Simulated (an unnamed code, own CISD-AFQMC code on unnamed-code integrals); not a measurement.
CN2, SMILES `[N]C#N` (lower triplet) (charge 0, multiplicity 3). The linear singlet lies higher and needs more than one determinant, so no gap is given.

Cartesian coordinates (Å):
```xyz
3

N      1.2135     0.1610     0.0000
C      0.0000     0.0000     0.0000
N     -1.2135    -0.1610     0.0000
```
Charge 0, spin multiplicity 3.

Frozen-core correlation energies in cc-pVDZ at a geometry from B3LYP-D3(BJ)/def2-TZVP, on an HF energy of -146.72837 Ha (<S^2> = 2.39). Wave-function levels are from the unnamed code, the walk from an own CISD-AFQMC code on the unnamed code integrals (time step 0.005/Ha, trial state from CCSD amplitudes, largest double 0.10).

```
level     correlation energy (mHa)
--------  ------------------------
MP2                         -331.3
CCSD                        -379.8
CCSD(T)                     -395.2
CCSDT(Q)                    -398.7
```

What correlation energy does phaseless AFQMC give, and where does it lie among these levels?

-396.9 ± 0.4 mHa (one standard error). AFQMC minus each level: MP2 -65.6 mHa, CCSD -17.1 mHa, CCSD(T) -1.7 mHa, CCSDT(Q) +1.8 mHa. The trial state is poor here (a large double or spin contamination), so the constraint can bias the walk beyond its error bar.
